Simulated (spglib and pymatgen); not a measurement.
Tb(SiPt)2 in I4/mmm

```cif
data_Pt4Si4Tb2
_chemical_formula_sum 'Tb2 Si4 Pt4'
_space_group_name_H-M_alt 'I4/mmm'
_space_group_IT_number 139
_space_group_name_Hall '-I 4 2'
_cell_length_a 4.16328
_cell_length_b 4.16328
_cell_length_c 9.86970
_cell_angle_alpha 90.000
_cell_angle_beta 90.000
_cell_angle_gamma 90.000
loop_
_atom_site_label
_atom_site_type_symbol
_atom_site_symmetry_multiplicity
_atom_site_Wyckoff_symbol
_atom_site_fract_x
_atom_site_fract_y
_atom_site_fract_z
_atom_site_occupancy
Tb1 Tb 2 a 0.00000 0.00000 0.00000 1
Si1 Si 4 e 0.00000 0.00000 0.38222 1
Pt1 Pt 4 d 0.00000 0.50000 0.25000 1
```

### Question
Do the factor-group analysis of the Γ-point phonons.

### Answer
Point group 4/mmm, 5 atoms in the primitive cell, 15 modes. Γ = A1g + B1g + 2Eg + 3A2u + 3Eu. Acoustic: A2u + Eu. IR active: 2A2u + 2Eu. Raman active: A1g + B1g + 2Eg. Silent: none. (Labels as in phonopy's character tables, standard setting.)

The structure is the DFT-relaxed one (GGA, GGA+U or r2SCAN) of Materials Project entry mp-569737. (spglib and pymatgen; tolerance 0.01 Å.)
